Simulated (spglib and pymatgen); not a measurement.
A powder of La$_{3}$SiAgSe$_{7}$ is hexagonal.

Simulated powder pattern, Cu Kα, λ = 1.54184 Å (kinematic, ideal powder, no thermal factors, no anomalous dispersion; the 18 strongest lines at most, above 1 %, up to 2θ = 90°):

```json
[
 {"2θ (°)": "9.36", "I/Imax (%)": "38"},
 {"2θ (°)": "23.78", "I/Imax (%)": "25"},
 {"2θ (°)": "24.92", "I/Imax (%)": "20"},
 {"2θ (°)": "28.93", "I/Imax (%)": "62"},
 {"2θ (°)": "29.16", "I/Imax (%)": "22"},
 {"2θ (°)": "30.68", "I/Imax (%)": "74"},
 {"2θ (°)": "31.94", "I/Imax (%)": "48"},
 {"2θ (°)": "32.82", "I/Imax (%)": "64"},
 {"2θ (°)": "34.20", "I/Imax (%)": "100"},
 {"2θ (°)": "34.91", "I/Imax (%)": "28"},
 {"2θ (°)": "37.30", "I/Imax (%)": "39"},
 {"2θ (°)": "38.72", "I/Imax (%)": "71"},
 {"2θ (°)": "44.46", "I/Imax (%)": "27"},
 {"2θ (°)": "45.54", "I/Imax (%)": "32"},
 {"2θ (°)": "46.45", "I/Imax (%)": "21"},
 {"2θ (°)": "51.64", "I/Imax (%)": "20"},
 {"2θ (°)": "62.55", "I/Imax (%)": "24"},
 {"2θ (°)": "71.32", "I/Imax (%)": "22"}
]
```

### Question
Index the lines and give the lattice centring and cell parameters.

### Answer
Centring P, a = b = 10.916 Å, c = 6.126 Å, α = β = 90.00°, γ = 120.00°. Lines: 9.36° (1 0 -1 0), 23.78° (2 0 -2 1), 24.92° (1 2 -3 0)+(2 1 -3 0), 28.93° (1 2 -3 1)+(2 1 -3 1), 29.16° (0002), 30.68° (1 0 -1 2), 31.94° (3 0 -3 1), 32.82° (2 2 -4 0), 34.20° (1 3 -4 0)+(3 1 -4 0), 34.91° (2 0 -2 2), 37.30° (3 1 -4 1)+(1 3 -4 1), 38.72° (1 2 -3 2)+(2 1 -3 2), 44.46° (2 2 -4 2), 45.54° (1 3 -4 2)+(3 1 -4 2), 46.45° (1 4 -5 1)+(4 1 -5 1), 51.64° (2 3 -5 2)+(3 2 -5 2), 62.55° (5 1 -6 2)+(1 5 -6 2), 71.32° (1 3 -4 4)+(3 1 -4 4). The structure behind the pattern has space group P6₃ (No. 173); the lines alone need not fix it.

The structure is the DFT-relaxed one (GGA, GGA+U or r2SCAN) of Materials Project entry mp-6485. Worked out with spglib and pymatgen to 0.01 Å.
